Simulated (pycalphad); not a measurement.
All values are pycalphad results on the COST 507 light-alloy database (1999) (1 atm), not direct measurements. The database dates from 1999; later assessments differ in places, in temperatures and in the compounds included. Amounts are mole fractions of atoms.

Q: Give the equilibrium state of Mg-12.55Cr (at.%) at 602 °C.

A: HCP_A3, fraction 0.875, with <0.01 Cr at.%; BCC_A2, fraction 0.125, with 99.99 Cr at.%.

Q: Give the equilibrium state of Mg-12.55Cr (at.%) at 852 °C.

A: LIQUID, fraction 0.875, with <0.01 Cr at.%; BCC_A2, fraction 0.125, with 99.99 Cr at.%.

BCC_A2 is bcc; HCP_A3 is hcp.
